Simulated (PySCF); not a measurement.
Constitutional and geometric isomers with formula CH5B3. All species are isolated molecules in the gas phase. One relaxed conformer stands for each flexible species; it need not be the lowest. Strings in code marks are SMILES.

Quantity: electronic energy of isomers of CH5B3 relative to `BBB=C`, in kcal/mol.

Case: `BB1BC1`. Geometry of `BB1BC1` (neutral, multiplicity 1, Å):

```xyz
9

B      1.7839    -0.2155    -0.0969
B      0.1805    -0.4364    -0.0395
B     -1.2995    -0.7493    -0.3289
C     -1.0367     0.6307     0.1936
H      2.5201    -0.8217     0.6187
H      2.2832     0.5387    -0.8752
H     -2.2845    -1.3914    -0.2775
H     -1.8004     1.0122     0.8618
H     -0.3467     1.4326    -0.0561
```

Q: Estimate the electronic energy of isomers of CH5B3 relative to `BBB=C` that TPSSh-D3(BJ)/def2-TZVP // CAM-B3LYP-D3(BJ)/def2-TZVP (PySCF) returns for this input.

A: 3.61 kcal/mol.
